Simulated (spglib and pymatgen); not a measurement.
Space group Cmcm (No. 63); a = 4.4824 Å, b = 45.3935 Å, c = 4.4784 Å, α = 90.00°, β = 90.00°, γ = 90.00°

```json
[
 {"atom": "La", "site": "4c", "symmetry": "m2m", "x": "0.0000", "y": "0.0980", "z": "0.7500"},
 {"atom": "La", "site": "4c", "symmetry": "m2m", "x": "0.0000", "y": "0.6929", "z": "0.2500"},
 {"atom": "Te", "site": "4c", "symmetry": "m2m", "x": "0.0000", "y": "0.0414", "z": "0.2500"},
 {"atom": "Te", "site": "4c", "symmetry": "m2m", "x": "0.0000", "y": "0.4581", "z": "0.2500"},
 {"atom": "Te", "site": "4c", "symmetry": "m2m", "x": "0.0000", "y": "0.2500", "z": "0.2500"},
 {"atom": "Te", "site": "4c", "symmetry": "m2m", "x": "0.0000", "y": "0.1735", "z": "0.7500"},
 {"atom": "Te", "site": "4c", "symmetry": "m2m", "x": "0.0000", "y": "0.6193", "z": "0.2500"}
]
```

List the strongest reflections for Cu Kα radiation (λ = 1.54184 Å).

Simulated powder pattern, Cu Kα, λ = 1.54184 Å (kinematic, ideal powder, no thermal factors, no anomalous dispersion; the 30 strongest lines at most, above 1 %, up to 2θ = 90°):

```tsv
2θ (°)	I/Imax (%)	hkl
3.89	6.0	(020)
27.51	43	(0 14 0)
27.99	8.1	(0 10 1)
28.24	17	(111)
29.42	5.2	(1 11 0)
29.87	100	(151)
31.43	4.0	(171)
32.50	6.8	(1 13 0)
33.40	66	(191)
34.14	17	(0 14 1)
35.73	14	(1 11 1)
35.80	14	(1 15 0)
40.24	29	(200)
40.28	29	(002)
47.68	14	(1 19 1)
49.44	17	(2 14 0)
49.47	17	(0 14 2)
52.52	5.9	(0 24 1)
53.77	9.1	(2 14 1)
54.53	4.2	(1 25 0)
54.97	8.1	(1 15 2)
58.24	19	(202)
65.59	14	(2 14 2)
66.64	8.0	(1 29 1)
66.80	9.7	(351)
66.86	9.7	(153)
68.17	5.3	(2 24 1)
68.80	8.0	(391)
68.85	8.0	(193)
77.37	4.2	(1 29 2)
```

The structure is the DFT-relaxed one (GGA, GGA+U or r2SCAN) of Materials Project entry mp-1104212. (spglib and pymatgen; tolerance 0.01 Å.)
